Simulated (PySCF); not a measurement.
Gas-phase reaction: InF3 + 3 Br2 ⇌ InBr3 + 3 BrF

Energies from PySCF (xtb for GFN2), thermal terms from the rigid-rotor harmonic-oscillator model, ideal gas at 1 bar. † marks an energy on the PBE0/def2-TZVP geometry and frequencies; other levels use their own. All species are closed-shell singlets. B3LYP is the form with VWN-RPA correlation. In: scalar-relativistic def2 core potential, no spin-orbit coupling. Br: all electrons, no relativistic terms. The harmonic model lacks anharmonicity and excited electronic states, which grow with temperature; levels with a mode under 35 cm⁻¹ are left out. Soft modes under 120 cm⁻¹ make the harmonic entropy rough for InBr3.

ΔH° and ΔS° at 298 K: B3LYP/def2-TZVP† 196 kJ, 16 J/K; GFN2-xTB 196 kJ, 3 J/K; PBE/def2-TZVP† 194 kJ, 16 J/K; PBE0/def2-QZVP† 198 kJ, 16 J/K; LDA/def2-TZVP† 183 kJ, 16 J/K.

Q: With the heat capacities included, give log10 K (1 bar) at 500, 800, 1400, 2000, 2500 K from B3LYP/def2-TZVP†, GFN2-xTB, PBE/def2-TZVP†, PBE0/def2-QZVP†, LDA/def2-TZVP†.

A: 
| T (K) | B3LYP/def2-TZVP† | GFN2-xTB | PBE/def2-TZVP† | PBE0/def2-QZVP† | LDA/def2-TZVP† |
|---|---|---|---|---|---|
| 500 | -19.7 | -20.3 | -19.4 | -19.8 | -18.3 |
| 800 | -12.0 | -12.7 | -11.8 | -12.1 | -11.1 |
| 1400 | -6.5 | -7.2 | -6.4 | -6.6 | -6.0 |
| 2000 | -4.3 | -5.0 | -4.3 | -4.3 | -4.0 |
| 2500 | -3.3 | -4.0 | -3.2 | -3.3 | -3.0 |
